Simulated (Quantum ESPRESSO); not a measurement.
## Input and output of a self-consistent single point for PdIn (P4mm, 2 atoms in the cell) (Quantum ESPRESSO)

Method: PBE, GBRV 1.5 ultrasoft (PBE) pseudopotentials (plane waves; Quantum ESPRESSO).

This input was run:

```fortran
&CONTROL
    calculation = 'scf'
    prefix = 'pwscf'
    outdir = './work'
    pseudo_dir = './'
    verbosity = 'high'
    tprnfor = .true.
    tstress = .true.
/
&SYSTEM
    ibrav = 0
    nat = 2
    ntyp = 2
    ecutwfc = 40
    ecutrho = 320
    occupations = 'smearing'
    smearing = 'gaussian'
    degauss = 0.0073499
/
&ELECTRONS
    conv_thr = 1e-10
    mixing_beta = 0.7
/
ATOMIC_SPECIES
In   114.8180  in_pbe_v1.4.uspp.F.UPF
Pd   106.4200  pd_pbe_v1.4.uspp.F.UPF
ATOMIC_POSITIONS {angstrom}
In    1.6298750000    1.6298750000    1.6798763053
Pd    0.0000000000    0.0000000000    0.0000000000
K_POINTS {automatic}
7 7 7  0 0 0
CELL_PARAMETERS {angstrom}
   3.2597500000     0.0000000000     0.0000000000
   0.0000000000     3.2597500000     0.0000000000
   0.0000000000     0.0000000000     3.2597500000
```

Log, with long lists cut:

```
     Message from routine setup:
     using ibrav=0 with symmetry is DISCOURAGED, use correct ibrav instead
     G-vector sticks info
     --------------------
     sticks:   dense  smooth     PW     G-vecs:    dense   smooth      PW
     Sum         973     489    145                22647     8025    1365

     bravais-lattice index     =            0
     lattice parameter (alat)  =       6.1600  a.u.
     unit-cell volume          =     233.7489 (a.u.)^3
     number of atoms/cell      =            2
     number of atomic types    =            2
     number of electrons       =        29.00
     number of Kohn-Sham states=           19
     kinetic-energy cutoff     =      40.0000  Ry
     charge density cutoff     =     320.0000  Ry
     scf convergence threshold =      1.0E-10
     mixing beta               =       0.7000
     number of iterations used =            8  plain     mixing
     Exchange-correlation=  SLA  PW   PBX  PBC
                           (   1   4   3   4   0   0   0)

     crystal axes: (cart. coord. in units of alat)
               a(1) = (   1.000000   0.000000   0.000000 )
               a(2) = (   0.000000   1.000000   0.000000 )
               a(3) = (   0.000000   0.000000   1.000000 )

     reciprocal axes: (cart. coord. in units 2 pi/alat)
               b(1) = (  1.000000  0.000000  0.000000 )
               b(2) = (  0.000000  1.000000  0.000000 )
               b(3) = (  0.000000  0.000000  1.000000 )

     ./in_pbe_v1.4.uspp.F.UPF
     Pseudo is Ultrasoft + core correction, Zval = 13.0
     Using radial grid of  889 points,  6 beta functions with:
     Q(r) pseudized with  6 coefficients,  rinner =    1.400   1.400   1.400
                                                       1.400   1.400

     ./pd_pbe_v1.4.uspp.F.UPF
     Pseudo is Ultrasoft + core correction, Zval = 16.0
     Using radial grid of  887 points,  6 beta functions with:
     Q(r) pseudized with  8 coefficients,  rinner =    1.130   1.130   1.130
                                                       1.130   1.130

     atomic species   valence    mass     pseudopotential
     In               13.00   114.81800     In( 1.00)
     Pd               16.00   106.42000     Pd( 1.00)

      8 Sym. Ops. (no inversion) found

   Cartesian axes

     site n.     atom                  positions (alat units)
         1        In     tau(   1) = (   0.5000000   0.5000000   0.5153390  )
         2        Pd     tau(   2) = (   0.0000000   0.0000000   0.0000000  )

   Crystallographic axes

     site n.     atom                  positions (cryst. coord.)
         1        In     tau(   1) = (  0.5000000  0.5000000  0.5153390  )
         2        Pd     tau(   2) = (  0.0000000  0.0000000  0.0000000  )

     number of k points=    40  Gaussian smearing, width (Ry)=  0.0073
                       cart. coord. in units 2pi/alat
        k(    1) = (   0.0000000   0.0000000   0.0000000), wk =   0.0058309
        k(    2) = (   0.0000000   0.0000000   0.1428571), wk =   0.0116618
        k(    3) = (   0.0000000   0.0000000   0.2857143), wk =   0.0116618
   [... 37 lines left out ...]

     Dense  grid:    22647 G-vectors     FFT dimensions: (  36,  36,  36)

     Smooth grid:     8025 G-vectors     FFT dimensions: (  25,  25,  25)

     Initial potential from superposition of free atoms

     starting charge      27.0000, renormalised to      29.0000

     negative rho (up, down):  8.460E-02 0.000E+00

     Self-consistent Calculation

     iteration #  1     ecut=    40.00 Ry     beta= 0.70
     Davidson diagonalization with overlap

---- Real-time Memory Report at c_bands before calling an iterative solver
           116 MiB given to the printing process from OS
            33 MiB allocation reported by mallinfo(arena+hblkhd)
------------------
     ethr =  1.00E-02,  avg # of iterations =  4.0

     negative rho (up, down):  7.706E-02 0.000E+00

     total energy              =    -327.69615220 Ry
     estimated scf accuracy    <       8.14461330 Ry

     iteration #  2     ecut=    40.00 Ry     beta= 0.70
     Davidson diagonalization with overlap

---- Real-time Memory Report at c_bands before calling an iterative solver
           133 MiB given to the printing process from OS
            40 MiB allocation reported by mallinfo(arena+hblkhd)
------------------
     ethr =  1.00E-02,  avg # of iterations =  2.0

     negative rho (up, down):  8.202E-02 0.000E+00

     total energy              =    -331.15487901 Ry
     estimated scf accuracy    <      10.26601348 Ry

     iteration #  3     ecut=    40.00 Ry     beta= 0.70
     Davidson diagonalization with overlap

---- Real-time Memory Report at c_bands before calling an iterative solver
           133 MiB given to the printing process from OS
            40 MiB allocation reported by mallinfo(arena+hblkhd)
------------------
     ethr =  1.00E-02,  avg # of iterations =  2.0

     negative rho (up, down):  8.226E-02 0.000E+00

     total energy              =    -332.17849333 Ry
     estimated scf accuracy    <       0.51061636 Ry

   [... 6 blocks of this kind left out ...]

     iteration # 10     ecut=    40.00 Ry     beta= 0.70
     Davidson diagonalization with overlap

---- Real-time Memory Report at c_bands before calling an iterative solver
           134 MiB given to the printing process from OS
            42 MiB allocation reported by mallinfo(arena+hblkhd)
------------------
     ethr =  9.53E-11,  avg # of iterations =  2.6

     negative rho (up, down):  8.163E-02 0.000E+00

     total energy              =    -332.25022995 Ry
     estimated scf accuracy    <          5.7E-09 Ry

     iteration # 11     ecut=    40.00 Ry     beta= 0.70
     Davidson diagonalization with overlap

---- Real-time Memory Report at c_bands before calling an iterative solver
           134 MiB given to the printing process from OS
            42 MiB allocation reported by mallinfo(arena+hblkhd)
------------------
     ethr =  1.96E-11,  avg # of iterations =  2.0

     negative rho (up, down):  8.163E-02 0.000E+00

     End of self-consistent calculation

          k = 0.0000 0.0000 0.0000 (  1021 PWs)   bands (ev):

   -33.8158 -33.8158 -33.8149   1.5560   1.5562   1.9786   1.9793   1.9793
     6.3793  12.6621  12.6644  14.2299  14.2299  14.2300  20.7892  20.7892
    20.8018  26.0736  27.2476

     occupation numbers
     1.0000   1.0000   1.0000   1.0000   1.0000   1.0000   1.0000   1.0000
     1.0000   1.0000   1.0000   1.0000   1.0000   1.0000   0.0000   0.0000
     0.0000   0.0000   0.0000

          k = 0.0000 0.0000 0.1429 (   993 PWs)   bands (ev):

   -33.8212 -33.8154 -33.8154   1.5676   1.6249   1.9592   1.9592   1.9856
     6.7074  12.6646  12.7046  13.9993  13.9993  14.2140  18.9595  21.4315
    21.4315  26.5384  27.1495

     occupation numbers
     1.0000   1.0000   1.0000   1.0000   1.0000   1.0000   1.0000   1.0000
     1.0000   1.0000   1.0000   1.0000   1.0000   1.0000   0.0000   0.0000
     0.0000   0.0000   0.0000

   [... 38 blocks of this kind left out ...]

     the Fermi energy is    16.7848 ev

!    total energy              =    -332.25022995 Ry
     estimated scf accuracy    <          2.1E-11 Ry
     smearing contrib. (-TS)   =      -0.00045146 Ry
     internal energy E=F+TS    =    -332.24977849 Ry

     The total energy is F=E-TS. E is the sum of the following terms:
     one-electron contribution =     -78.40147127 Ry
     hartree contribution      =      65.37184879 Ry
     xc contribution           =     -69.34300347 Ry
     ewald contribution        =    -249.87715254 Ry

     convergence has been achieved in  11 iterations

     negative rho (up, down):  8.163E-02 0.000E+00

     Forces acting on atoms (cartesian axes, Ry/au):

     atom    1 type  1   force =     0.00000000    0.00000000   -0.00844376
     atom    2 type  2   force =     0.00000000    0.00000000    0.00844376

     Total force =     0.011941     Total SCF correction =     0.000015

     negative rho (up, down):  8.163E-02 0.000E+00
          total   stress  (Ry/bohr**3)                   (kbar)     P=       43.95
   0.00030170   0.00000000   0.00000000           44.38        0.00        0.00
   0.00000000   0.00030170   0.00000000            0.00       44.38        0.00
   0.00000000   0.00000000   0.00029284            0.00        0.00       43.08

   JOB DONE.
```

The run converged in 11 iterations.

The starting cell has typed, rounded lattice constants, without a prior relaxation at this level. Its lattice was rescaled by up to half a per cent. One atom was moved a little off its site on purpose. Spin polarisation is off. With a pressure of about 4 GPa the cell is away from its equilibrium volume at this level.
